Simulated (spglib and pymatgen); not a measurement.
Ba₃Ho₄O₉: trigonal, a = 6.0788 Å, b = 6.0788 Å, c = 25.3048 Å, α = 90.00°, β = 90.00°, γ = 120.00°.

Q: Compute d for (-2 -1 3) and (3 -1 1) and their interplanar angle.

A: d(-2 -1 3) = 1.937 Å, d(3 -1 1) = 1.984 Å, angle between normals 138.1°; both lie in the zone [2 11 5].

Q: Compute d for (132) and (-2 3 3) and their interplanar angle.

A: d(132) = 1.450 Å, d(-2 3 3) = 1.937 Å, angle between normals 54.3°; both lie in the zone [3 -7 9].

Q: Give the spacings of the planes (-1 1 1) and (-1 2 3) and the angle between them.

A: d(-1 1 1) = 5.154 Å, d(-1 2 3) = 2.859 Å, angle between normals 29.9°; both lie in the zone [1 2 -1].

Structure: Materials Project mp-14323, relaxed with DFT. (spglib and pymatgen; tolerance 0.01 Å.)
